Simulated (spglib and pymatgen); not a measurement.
## Er(CrGe)$_{6}$: a form to analyse

A powder of Er(CrGe)6 is hexagonal.

Simulated powder pattern, Cu Kα, λ = 1.54184 Å (kinematic, ideal powder, no thermal factors, no anomalous dispersion; the 18 strongest lines at most, above 1 %, up to 2θ = 90°):

```json
[
 {"2θ (°)": "10.65", "I/Imax (%)": "9.6"},
 {"2θ (°)": "22.80", "I/Imax (%)": "11"},
 {"2θ (°)": "32.34", "I/Imax (%)": "12"},
 {"2θ (°)": "35.18", "I/Imax (%)": "77"},
 {"2θ (°)": "38.37", "I/Imax (%)": "46"},
 {"2θ (°)": "40.85", "I/Imax (%)": "46"},
 {"2θ (°)": "41.55", "I/Imax (%)": "100"},
 {"2θ (°)": "43.59", "I/Imax (%)": "24"},
 {"2θ (°)": "46.57", "I/Imax (%)": "32"},
 {"2θ (°)": "48.44", "I/Imax (%)": "8.9"},
 {"2θ (°)": "48.53", "I/Imax (%)": "23"},
 {"2θ (°)": "53.03", "I/Imax (%)": "18"},
 {"2θ (°)": "57.21", "I/Imax (%)": "9.6"},
 {"2θ (°)": "63.13", "I/Imax (%)": "14"},
 {"2θ (°)": "65.25", "I/Imax (%)": "19"},
 {"2θ (°)": "67.48", "I/Imax (%)": "23"},
 {"2θ (°)": "74.38", "I/Imax (%)": "27"},
 {"2θ (°)": "78.64", "I/Imax (%)": "27"}
]
```

### Question
Assign Miller indices and find the cell.

### Answer
Centring P, a = b = 5.101 Å, c = 8.306 Å, α = β = 90.00°, γ = 120.00°. Lines: 10.65° (0001), 22.80° (1 0 -1 1), 32.34° (0003), 35.18° (1 1 -2 0), 38.37° (1 0 -1 3), 40.85° (2 0 -2 0), 41.55° (1 1 -2 2), 43.59° (0004), 46.57° (2 0 -2 2), 48.44° (1 0 -1 4), 48.53° (1 1 -2 3), 53.03° (2 0 -2 3), 57.21° (1 1 -2 4), 63.13° (3 0 -3 0), 65.25° (2 1 -3 3), 67.48° (3 0 -3 2), 74.38° (2 2 -4 0), 78.64° (1 1 -2 6). The structure behind the pattern has space group P6/mmm (No. 191); the lines alone need not fix it.

The structure is the DFT-relaxed one (GGA, GGA+U or r2SCAN) of Materials Project entry mp-1105108. Worked out with spglib and pymatgen to 0.01 Å.
